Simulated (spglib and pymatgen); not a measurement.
## Cs$_{2}$TlSbCl$_{6}$: a form to analyse

A powder of Cs₂TlSbCl₆ is cubic.

Simulated powder pattern, Cu Kα1, λ = 1.54056 Å (kinematic, ideal powder, no thermal factors, no anomalous dispersion; the 18 strongest lines at most, above 1 %, up to 2θ = 90°):

```tsv
2θ (°)	I/Imax (%)
15.46	8.5
21.93	100
25.78	3.9
26.94	3.8
31.21	50
34.09	3.6
35.01	4.0
38.47	47
44.72	35
50.34	24
55.54	12
60.43	27
65.10	5.4
69.59	13
73.96	15
78.23	6.7
82.43	11
86.60	15
```

Index the lines and give the lattice centring and cell parameters.

Centring F, a = 11.4539 Å, b = 11.4539 Å, c = 11.4539 Å, α = 90.00°, β = 90.00°, γ = 90.00°. Lines: 15.46° (200), 21.93° (220), 25.78° (311), 26.94° (222), 31.21° (400), 34.09° (331), 35.01° (420), 38.47° (422), 44.72° (440), 50.34° (620), 55.54° (444), 60.43° (642), 65.10° (800), 69.59° (822)+(660), 73.96° (840), 78.23° (664), 82.43° (844), 86.60° (862)+(10 2 0). The structure behind the pattern has space group Fm-3m (No. 225); the lines alone need not fix it.

Coordinates from mp-1112003 of the Materials Project (computed, not measured). By spglib and pymatgen, symprec 0.01 Å.
